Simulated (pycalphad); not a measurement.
Computed with pycalphad from the COST 507 light-alloy database (1999), at 1 atm. No gas phase is included, though pure Zn would boil below 1450 K. The data set is of 1999 and partly superseded. Diffusion is slow at the low end, where real alloys seldom reach equilibrium.

Molar enthalpy of Cu-59.7Zn (at.%) in equilibrium (SER reference):

```
T (K)  H (kJ/mol)                         phases
-----  ----------  -----------------------------
1450        33.40                         liquid
1400        31.83                         liquid
1350        30.26                         liquid
1300        28.69                         liquid
1250        27.14                         liquid
1200        25.60                         liquid
1150        24.06                         liquid
1125        23.29                         liquid
1100        12.55                     CUZN_GAMMA
1075        11.72                     CUZN_GAMMA
1050        10.89                     CUZN_GAMMA
1000         9.22                     CUZN_GAMMA
950          7.57                     CUZN_GAMMA
900          5.93                     CUZN_GAMMA
850          4.31                     CUZN_GAMMA
800          2.72                     CUZN_GAMMA
750          1.15                     CUZN_GAMMA
700         -0.37                     CUZN_GAMMA
650         -1.84                     CUZN_GAMMA
600         -3.27                     CUZN_GAMMA
550         -4.66                     CUZN_GAMMA
500         -6.02                     CUZN_GAMMA
450         -7.46  CUZN_GAMMA + ordered bcc (B2)
400         -8.94  CUZN_GAMMA + ordered bcc (B2)
350        -10.33  CUZN_GAMMA + ordered bcc (B2)
```

Cooling from 1125 K to 1100 K, across the freezing range, releases 10.7 kJ/mol, or 166 J/g. The slope is 31 J/(mol K) in the liquid and 33 J/(mol K) just below the solidus, where it includes any heat of precipitation. Liquidus 1108 K, solidus 1106 K. Changes were sought between steps of 25 K, so a narrower field can be missed.

Database names, with the compositions (at.%) that they take in these runs: CUZN_GAMMA: Zn 60 Cu 39.
